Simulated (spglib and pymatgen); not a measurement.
A powder of Nb3Co2Si is cubic.

Simulated powder pattern, Co Kα, λ = 1.79026 Å (kinematic, ideal powder, no thermal factors, no anomalous dispersion; the 18 strongest lines at most, above 1 %, up to 2θ = 90°):

| 2θ (°) | I/Imax (%) |
|---|---|
| 26.15 | 4.2 |
| 30.77 | 2.9 |
| 32.17 | 5.1 |
| 37.32 | 18 |
| 40.81 | 10 |
| 46.14 | 43 |
| 49.12 | 100 |
| 53.81 | 33 |
| 57.36 | 7.6 |
| 69.67 | 7.1 |
| 75.82 | 12 |
| 81.80 | 8.2 |
| 85.49 | 37 |
| 87.69 | 9.7 |

Q: What lattice and cell parameters give these lines?

A: With 1/d² = (h² + k² + l²)/a², the values of sin²θ stand in the ratios 8 : 11 : 12 : 16 : 19 : 24 : 27 : 32 : 36 : 51 : 59 : 67 : 72 : 75. Centring F, a = 11.191 Å, b = 11.191 Å, c = 11.191 Å, α = 90.00°, β = 90.00°, γ = 90.00°. Lines: 26.15° (220), 30.77° (311), 32.17° (222), 37.32° (400), 40.81° (331), 46.14° (422), 49.12° (511)+(333), 53.81° (440), 57.36° (442), 69.67° (551)+(711), 75.82° (731)+(553), 81.80° (733), 85.49° (822)+(660), 87.69° (555). The structure behind the pattern has space group Fd-3m, origin choice 1 (No. 227); the lines alone need not fix it.

Coordinates from mp-505627 of the Materials Project (computed, not measured). Worked out with spglib and pymatgen to 0.01 Å.
